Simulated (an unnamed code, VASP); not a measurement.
**KSrCeNbO6 in two plane-wave programs**

Aim: how closely do two programs agree when they are given the same cell, functional and k mesh? The cell is taken from a series of runs on this material, whose earlier steps may have relaxed, scaled, displaced or heated it; both programs get it as it stands.

Program: the unnamed code. Level of theory: plane waves, with VASP 6.6.1 beside it; PBE, DFT+U. Results are calculated unless marked as measured.

In doubt: one-shot GW on d or f shells is unsure, so the values of those runs are not to be relied on.

## 1. The starting structure

It takes space group F-43m (No. 216, cubic). The conventional cell has a = 8.506 Å, b = 8.506 Å, c = 8.506 Å, α = 90.00°, β = 90.00°, γ = 90.00°. Nearest to K lie 12 O at 3.01 Å. Nearest to Sr lie 12 O at 3.01 Å. Nearest to Ce lie 6 O at 2.24 Å. Nearest to Nb lie 6 O at 2.02 Å. O has 1 Nb at 2.02 Å and 1 Ce at 2.24 Å and 2 K at 3.01 Å and 2 Sr at 3.01 Å nearest. Farther neighbours and most contacts between anions are not listed.

## 2. The unnamed code: G0W0 gap, PBE, DFT+U

The unnamed code runs on its PAW soft_1 files.

Quasiparticle shifts depend on high empty states and on the cores, so they are the hardest test of two PAW sets.

File input.yaml:

```yaml
crystal:
  lattice:
    - [0.0, 4.25313035, 4.25313035]
    - [4.25313035, 0.0, 4.25313035]
    - [4.25313035, 4.25313035, 0.0]
  atoms:
    - { symbol: K, position: [0.75, 0.75, 0.75] }
    - { symbol: Sr, position: [0.25, 0.25, 0.25] }
    - { symbol: Ce, position: [0.0, 0.0, 0.0] }
    - { symbol: Nb, position: [0.5, 0.5, 0.5] }
    - { symbol: O, position: [0.73719106, 0.26280894, 0.26280894] }
    - { symbol: O, position: [0.26280894, 0.73719106, 0.73719106] }
    - { symbol: O, position: [0.73719106, 0.73719106, 0.26280894] }
    - { symbol: O, position: [0.26280894, 0.26280894, 0.73719106] }
    - { symbol: O, position: [0.26280894, 0.73719106, 0.26280894] }
    - { symbol: O, position: [0.73719106, 0.26280894, 0.73719106] }
kpoints:
  mp_grid: { grid: [2, 2, 2] }
hamiltonian:
  xc: pbe
  hubbard:
    projectors: ortho-atomic
    sites: [{ species: Ce, l: f, u_eff: 6.0 }]
  pseudopotentials: { kind: paw, paw: { folder: soft_1 } }
scf:
  occupations: { method: fixed }
gw:
  n_empty_bands: 641
  ecut_chi: 150.0
  qp_bands: [v3, c3]
  qp_kpoints: band_edges
  screening: { model: contour_deformation }
```

Command:

```console
dft run input.yaml --threads 2 --pin off --max-ram 92160MiB --backend cuda --events-out ev --progress --plain --runs-dir out --devices 1 --max-vram 13GiB
```

Numbers of over 12 decimals in the logs are rounded to 6 here.

The program printed:

```text
GPUs: using 1 of 1 available (devices: 1).
Engine: dft, x86_64-unknown-linux-gnu
Pseudopotentials: kind: paw
Pseudopotential: K, paw, valence charge 9, recommended cutoff 420 eV (normal), soft_1/K.paw
Pseudopotential: Sr, paw, valence charge 10, recommended cutoff 420 eV (normal), soft_1/Sr.paw
Pseudopotential: Ce, paw, valence charge 12, recommended cutoff 420 eV (normal), soft_1/Ce.paw
Pseudopotential: Nb, paw, valence charge 13, recommended cutoff 420 eV (normal), soft_1/Nb.paw
Pseudopotential: O, paw, valence charge 6, recommended cutoff 420 eV (normal), soft_1/O.paw
Functional definition: PBE
  parameter kappa = 0.804
  parameter beta = 0.066725
  exchange = pbe_x(kappa = kappa, mu = beta*pi^2/3)
  correlation = pbe_c(beta = beta)
device memory: the entry about to start is reckoned to put 2.4 GiB on a device that reports 59.1 GiB free (of which the cap on the GPU budget leaves the run 13.0 GiB)
GPU FFT provider: cuFFT
GPU libraries: cuBLAS 13.8.2, cuFFT 12.4.0, cuSOLVER 12.3.4
Crystal: 10 atoms, lattice volume = 153.871 Å³
Basis set: ecut = 420 eV, 2975 PW (Γ)
Bands: 50, of which v1, the nominal top of the filled ones, is band 40 counted from 1 (39 counted from 0)
Symmetry: 24 space group operations
Space group: F-43m (ITA 216), of the structure as read, at distance tolerance 5.4e-5 Å
k-points: 3 of 8
Non-local potential: K, projectors of the file, l = 0: 3, l = 1: 2, l = 2: 2
Non-local potential: Sr, projectors of the file, l = 0: 3, l = 1: 2, l = 2: 2
Non-local potential: Ce, projectors of the file, l = 0: 3, l = 1: 2, l = 2: 2, l = 3: 3
Non-local potential: Nb, projectors of the file, l = 0: 3, l = 1: 2, l = 2: 2, l = 3: 1
Non-local potential: O, projectors of the file, l = 0: 2, l = 1: 2, l = 2: 1
PAW form: soft (Blöchl's): semilocal exchange-correlation on the pseudo side does not see the compensation charge
PAW one-centre angular grid: K, 110 points (default); XC on 64 Gauss nodes
PAW one-centre angular grid: Sr, 110 points (default); XC on 64 Gauss nodes
PAW one-centre angular grid: Ce, 590 points (default); XC on 64 Gauss nodes
PAW one-centre angular grid: Nb, 590 points (default); XC on 64 Gauss nodes
PAW one-centre angular grid: O, 110 points (default); XC on 64 Gauss nodes
Initial density: superposition of atomic densities (chi_scale 0.1, normalization cell, long waves of neutral atoms under a Hubbard term (reshape's long-wave potential 0.01 eV rms, cloud 2.70 Å wide))
Initial wavefunctions: pseudopotential atomic-orbital guess
GPU buffer pool allocated for 91125 grid points (all kernels)
GPU transforms: local potential and band sums: pruned to the plane-wave sphere, on 45×45×45
Functional: x = pbe(κ = 0.804, μ = 0.219515), c = pbe(β = 0.066725)
SCF iter   1: F=—  HF=-19628.686265 eV  |F-HF|=—  |Δ(HF+E_count)|=         —  Δρ=6.65e-2  dr2=1.30e1  ethr=3.10e-3  ⟨swp⟩=4.7  Hψ=528  notcnv=0  defer=14
preconditioner: auto → Resta (q_TF=auto, 2.447 Å⁻¹)  ε∞=5.2  [insulator: Δε(μ)=2.835 eV  Ē_g=11.917 eV  n_scr=26 (ndim 8)  ℏωp=24.3 eV  f_vac=0.000  ε∞_Penn≈5.2]
SCF iter   2: F=—  HF=-19625.805195 eV  |F-HF|=—  |Δ(HF+E_count)|=    2.88e0  Δρ=3.33e-2  dr2=1.73e0  ethr=3.10e-3  ⟨swp⟩=3.7  Hψ=328  notcnv=0  defer=8
SCF iter   3: F=—  HF=-19625.520644 eV  |F-HF|=—  |Δ(HF+E_count)|=   2.85e-1  Δρ=9.96e-3  dr2=1.34e-1  ethr=2.16e-3  ⟨swp⟩=3.3  Hψ=283  notcnv=0  defer=9
SCF iter   4: F=—  HF=-19625.541607 eV  |F-HF|=—  |Δ(HF+E_count)|=   2.10e-2  Δρ=5.63e-3  dr2=4.48e-2  ethr=1.68e-4  ⟨swp⟩=2.3  Hψ=244  notcnv=0  defer=21
SCF iter   5: F=—  HF=-19625.556466 eV  |F-HF|=—  |Δ(HF+E_count)|=   1.49e-2  Δρ=5.17e-3  dr2=5.08e-2  ethr=5.60e-5  ⟨swp⟩=4.3  Hψ=295  notcnv=0  defer=23
SCF iter   6: F=—  HF=-19625.549993 eV  |F-HF|=—  |Δ(HF+E_count)|=   6.47e-3  Δρ=1.01e-3  dr2=1.66e-3  ethr=5.60e-5  ⟨swp⟩=2.7  Hψ=250  notcnv=0  defer=19
SCF iter   7: F=—  HF=-19625.551370 eV  |F-HF|=—  |Δ(HF+E_count)|=   1.38e-3  Δρ=4.33e-4  dr2=4.99e-4  ethr=2.08e-6  ⟨swp⟩=2.0  Hψ=272  notcnv=0  defer=17
SCF iter   8: F=—  HF=-19625.551342 eV  |F-HF|=—  |Δ(HF+E_count)|=   2.73e-5  Δρ=9.21e-5  dr2=2.40e-5  ethr=6.23e-7  ⟨swp⟩=2.0  Hψ=206  notcnv=0  defer=23
SCF iter   9: F=—  HF=-19625.551349 eV  |F-HF|=—  |Δ(HF+E_count)|=   6.05e-6  Δρ=3.23e-5  dr2=2.64e-6  ethr=3.00e-8  ⟨swp⟩=3.0  Hψ=291  notcnv=0  defer=7
SCF iter  10: F=-19625.551349 eV  HF=-19625.551349 eV  |F-HF|=2.24e-8  |Δ(HF+E_count)|=   1.49e-7  Δρ=4.62e-6  dr2=7.29e-8  ethr=1.25e-10  ⟨swp⟩=10.7  Hψ=768  notcnv=0
SCF 1 converged in 10 iterations: F = -19625.551349 eV  dr2 = 7.29e-8
  greatest PAW one-centre occupation: 0.999 electrons in one spin orbital (limit 2), on the Nb atom at site 3 (counted from 0), in its partial waves of l = 0
device memory: the entry about to start is reckoned to put 3.0 GiB on a device that reports 60.3 GiB free (of which the cap on the GPU budget leaves the run 13.0 GiB)
NSCF: frozen V_eff on 3 k-points
the band table was solved once the SCF had ended and its energy, with any forces and stress, was formed, with the checks that follow a solve (433 applications of the Hamiltonian). They found nothing against the state; the energy, forces and stress were not computed again (output.eigenvalues in the input reference)
device memory: the entry about to start is reckoned to put 3.9 GiB on a device that reports 60.3 GiB free (of which the cap on the GPU budget leaves the run 13.0 GiB)
NSCF: frozen V_eff on 3 k-points
G₀W₀ screening: q 1/3
[... further progress lines ...]
device memory: the entry about to start is reckoned to put 1.1 GiB on a device that reports 54.2 GiB free (of which the cap on the GPU budget leaves the run 13.0 GiB)
NSCF: frozen V_eff on 1 k-points
device memory: the entry about to start is reckoned to put 1.1 GiB on a device that reports 56.5 GiB free (of which the cap on the GPU budget leaves the run 13.0 GiB)
NSCF: frozen V_eff on 1 k-points
SCF converged after 10 iterations
Free energy (F): -19625.551349 eV
Harris-Foulkes:  -19625.551349 eV  (|F-HF|=2.24e-8)
Internal energy: -19625.551349 eV  (E = F + TS)
E sigma→0 (E₀):  -19625.551349 eV
Fermi energy:    7.845486 eV
--- Per-component energies (eV) ---
  E_band       = -377.399079
  E_kinetic    = 2113.681734
  E_local      = -4659.002132  (includes V_loc(G=0)·N_el)
  E_nonlocal   = 732.709082
  E_hartree    = 1601.562960
  E_xc         = -1060.303457
  E_vxc        = -1251.140971  (∫ρ·V_xc dr)
  E_hubbard    = 2.073356  (on-site DFT+U / exact-exchange correction)
  E_vhub       = 1.893921  (the Hubbard potential's part of the band-sum identity)
  E_paw        = -13093.725922  (= ΣΔE_a)
  E_vpaw       = -518.675165  (= ΣTr[D̂ρ^β])
  E_aug_tail   = 0.004547  (compensation charges beyond the density's cutoff)
  E_ewald      = -5262.551516
  E_smearing   = -0.000000  (= −TS)
  E_closure    = 0.000000  (closes the sum)
  Σ components = -19625.551349   (vs F -19625.551349, Δ=0.00e0)
--- Band table (eV) ---
  k-point 0: bands = [... 36 lower, 7.2482, 7.8455, 7.8455, 7.8455, 10.5495, 10.5495, 10.5495, 10.7609, ... 6 higher]
  k-point 1: bands = [... 36 lower, 7.1820, 7.3036, 7.3036, 7.4546, 10.4896, 10.4896, 10.5034, 10.6877, ... 6 higher]
  k-point 2: bands = [... 36 lower, 7.3563, 7.3580, 7.3580, 7.8049, 10.6529, 10.7264, 10.7449, 10.7449, ... 6 higher]
Occupation matrices written to <dir>
--- G₀W₀: contour deformation, 6 samples at zero and on the imaginary axis and 1 off it, 8 q-points, 641 empty bands' worth ---
  eigenvalues of the whole cell's RPA ε∞ on this k-mesh (on a slab, of 1 + 4πα/V) = 5.3617, 5.3617, 5.3617; static W/v taken at q = 0 is 0.186509
  bands read: the sum over 681 bands ends inside a degenerate multiplet in 1 slot, whose members it reads at an even weight; the widest, k=0: bands 681 to 683 (counted from 1) at 1/3 each
  gw.qp_kpoints: band_edges: 3 of 3 stored k-points solved, in 1 pass; an edge of the gap read off the rows below is read off those points alone
  `?` marks the rows in doubt; gw_qp.tsv's column doubts and the gw_qp event give each row's grounds
    ik  band        ε_KS         Σx   Σc(E_QP)       V_xc       Z   E_QP_lin       E_QP  E_QP is
     0    38      7.8455   -25.6487     4.6684   -20.4954  0.7110     7.3555     7.3606  root
     0    39      7.8455   -25.6487     4.6684   -20.4954  0.7110     7.3555     7.3606  root
     0    40      7.8455   -25.6487     4.6684   -20.4954  0.7110     7.3555     7.3606  root
     0    41     10.5495   -11.6028    -5.1782   -17.5050  0.7643    11.2831    11.2734  root
     0    42     10.5495   -11.6028    -5.1782   -17.5050  0.7643    11.2831    11.2734  root
     0    43     10.5495   -11.6028    -5.1782   -17.5050  0.7643    11.2831    11.2734  root
     1    38      7.3036   -24.8689     4.5495   -19.7600  0.7065     6.7365     6.7443  root
     1    39      7.3036   -24.8689     4.5495   -19.7600  0.7065     6.7365     6.7443  root
     1    40      7.4546   -25.2862     4.6491   -20.0860  0.7044     6.8961     6.9035  root
     1    41     10.4896   -23.1530   -10.2075   -34.4176  0.5906    11.6108    11.5467  root ?
     1    42     10.4896   -23.1530   -10.2075   -34.4176  0.5906    11.6108    11.5467  root ?
     1    43     10.5034   -23.0367    -9.9999   -34.1249  0.5934    11.6598    11.5917  root ?
     2    38      7.3580   -26.7323     4.0922   -22.1705  0.7186     6.8839     6.8884  root
     2    39      7.3580   -26.7323     4.0922   -22.1705  0.7186     6.8839     6.8884  root
     2    40      7.8049   -25.5163     4.6466   -20.3821  0.7111     7.3120     7.3172  root
     2    41     10.6529   -12.5359    -5.6441   -18.9609  0.7473    11.4474    11.4338  root
     2    42     10.7264   -23.4367   -10.1099   -34.6251  0.5813    11.8788    11.8049  root ?
     2    43     10.7449   -24.0380   -11.0815   -36.1278  0.5639    11.8210    11.7532  root ?
```

It took 9.8 s on 1 × NVIDIA H100 80GB HBM3 (shared by up to 6 runs) with 2 threads of AMD EPYC 7R13 (Zen 3), shared host; peak memory 1.4 GiB.

(Continued in part 2 of 2.)

[Lines on the potential files, build, host, timing and source positions are cut from VASP's logs without a mark.]

[Logs are printed without paths, hosts, clocks, repeated set-up lines and the standing remarks that a program may print on its own settings, such as how far it seeks lower states.]

[Hosts, paths, dates, database ids (printed as entryN), source tags and the programs' standing remarks are cut or masked in the printed files.]

[VASP runs that did not converge can be left out without a line of their own.]
